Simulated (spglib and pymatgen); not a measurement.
**HoGePd: a form to analyse**

```cif
data_Ge12Ho12Pd12
_chemical_formula_sum 'Ho12 Ge12 Pd12'
_space_group_name_H-M_alt 'Imm2'
_space_group_IT_number 44
_space_group_name_Hall 'I 2 -2'
_cell_length_a 4.40375
_cell_length_b 20.92311
_cell_length_c 7.63449
_cell_angle_alpha 90.000
_cell_angle_beta 90.000
_cell_angle_gamma 90.000
loop_
_atom_site_label
_atom_site_type_symbol
_atom_site_symmetry_multiplicity
_atom_site_Wyckoff_symbol
_atom_site_fract_x
_atom_site_fract_y
_atom_site_fract_z
_atom_site_occupancy
Ho1 Ho 4 d 0.50000 0.16700 0.04290 1
Ho2 Ho 4 d 0.00000 0.16680 0.46450 1
Ho3 Ho 2 a 0.00000 0.00000 0.54870 1
Ho4 Ho 2 b 0.00000 0.50000 0.46500 1
Ge1 Ge 4 d 0.00000 0.09370 0.84480 1
Ge2 Ge 4 d 0.00000 0.26410 0.16170 1
Ge3 Ge 4 d 0.50000 0.06490 0.34680 1
Pd1 Pd 4 d 0.00000 0.07230 0.17760 1
Pd2 Pd 4 d 0.00000 0.23240 0.83240 1
Pd3 Pd 4 d 0.00000 0.39550 0.17340 1
```

Which lines does a powder of this crystal give with Ag Kα radiation (λ = 0.560885 Å)?

Simulated powder pattern, Ag Kα, λ = 0.560885 Å (kinematic, ideal powder, no thermal factors, no anomalous dispersion; the 30 strongest lines at most, above 1 %, up to 2θ = 30°):

| 2θ (°) | I/Imax (%) | hkl |
|---|---|---|
| 8.43 | 8.9 | (101)+(002) |
| 10.44 | 2.3 | (141)+(042) |
| 12.08 | 22 | (132) |
| 12.51 | 100 | (161)+(062) |
| 13.47 | 6.6 | (033) |
| 14.49 | 11 | (091) |
| 14.62 | 38 | (103) |
| 14.63 | 25 | (200) |
| 18.51 | 5.9 | (0 12 0) |
| 18.81 | 2.8 | (093) |
| 19.01 | 3.7 | (134) |
| 19.29 | 5.3 | (064) |
| 19.30 | 19 | (262) |
| 19.94 | 4.5 | (233) |
| 20.37 | 7.6 | (1 12 1)+(0 12 2) |
| 20.65 | 8.1 | (291) |
| 21.67 | 5.7 | (035) |
| 23.13 | 15 | (194) |
| 23.67 | 13 | (1 12 3)+(2 12 0) |
| 23.91 | 2.8 | (293) |
| 24.08 | 3.2 | (332) |
| 24.29 | 2.8 | (165) |
| 24.29 | 5.3 | (264) |
| 24.30 | 11 | (361) |
| 25.48 | 7.5 | (303) |
| 25.81 | 8.1 | (1 15 2) |
| 26.25 | 6.3 | (235) |
| 26.94 | 3.8 | (136) |
| 29.22 | 3.6 | (1 18 1)+(0 18 2) |
| 29.52 | 3.1 | (400) |

Structure: Materials Project mp-1185164, relaxed with DFT. Worked out with spglib and pymatgen to 0.01 Å.
